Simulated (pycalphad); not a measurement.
CALPHAD calculation (pycalphad, COST 507 light-alloy database (1999)), 1 atm. These are 1990s assessments: newer ones move some temperatures and phases. Amounts are mole fractions of atoms.

Q: Give the equilibrium state of Ti-82.63Fe (wt.%) at 677 °C.

A: LAVES_C14, fraction 0.635, with 73.0 Fe wt.%; bcc, fraction 0.365, with 98.7 Fe wt.%.

Q: Give the equilibrium state of Ti-82.63Fe (wt.%) at 1352 °C.

A: 
```
T = 1625.00 K, P = 101325 Pa, N = 1 mol of atoms
G = -105811 J/mol, H = 51218 J/mol, S = 96.63 J/(mol K)  (SER reference)
chemical potentials (J/mol): Ti -148093, Fe -95438
phase             fraction      x(Ti)      x(Fe)
LIQUID              0.9602     0.1932     0.8068
LAVES_C14           0.0398     0.2894     0.7106
```

Database names, with the compositions (at.%) that they take in these runs: LAVES_C14: Fe 67-73 Ti 27-33.
